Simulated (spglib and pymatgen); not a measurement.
Space group Pnma (No. 62); a = 7.802 Å, b = 3.789 Å, c = 5.625 Å, α = β = γ = 90.00°

```json
[
 {"atom": "Er", "site": "4c", "symmetry": ".m.", "x": "0.1792", "y": "0.2500", "z": "0.6149"},
 {"atom": "Si", "site": "4c", "symmetry": ".m.", "x": "0.0384", "y": "0.2500", "z": "0.1299"}
]
```

### Question
Which lines does a powder of this crystal give with Cu Kα radiation (λ = 1.54184 Å)?

### Answer
Simulated powder pattern, Cu Kα, λ = 1.54184 Å (kinematic, ideal powder, no thermal factors, no anomalous dispersion; the 30 strongest lines at most, above 1 %, up to 2θ = 90°):

```
2θ (°)  I/Imax (%)          hkl
------  ----------  -----------
19.45           14        (101)
22.79           27        (200)
27.83           31        (201)
28.40           41        (011)
30.67          100        (111)
32.96           72        (210)
33.88           81        (102)
36.72           41        (211)
38.12           45        (301)
41.63           36        (112)
48.03           24        (020)
49.46           18        (401)
52.79           19        (410)
53.76           36        (312)
54.28          8.7        (203)
54.61           13        (013)
55.97           10        (113)
56.42          9.1        (221)
59.93           14        (213)
60.07           31        (122)
62.90           21        (321)
66.48          8.5        (004)
69.54          9.3        (403)
71.41           12        (421)
73.81           14        (512)
76.23           12        (214)
79.82           11  (230)+(611)
86.11          8.6        (024)
88.95           10        (423)
89.78          8.3        (414)
```

Coordinates from mp-1079295 of the Materials Project (computed, not measured). Analysis: spglib and pymatgen, 0.01 Å.
